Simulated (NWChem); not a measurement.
```tsv
	SMILES	formula	geometry optimised at
A	CC(C)[SiH3]	C3H10Si	PBE0/def2-SVP
B	N[Si](F)(F)F	SiNH2F3	PBE0/def2-SVP
C	FC=C=C(Cl)Cl	C3HCl2F	PBE0/def2-SVP
D	C(Cl)(=C)Br	C2H2BrCl	PBE0/def2-SVP
```

### Question
Rank by solvation free energy in water, lowest first, as NWChem gives it at PBE0/def2-SVP with SMD on gas-phase geometries. Flexible species stand in one conformer each, which need not be the lowest.

### Answer
B (-3.0 kcal/mol), D (0.2 kcal/mol), C (1.4 kcal/mol), A (2.7 kcal/mol)
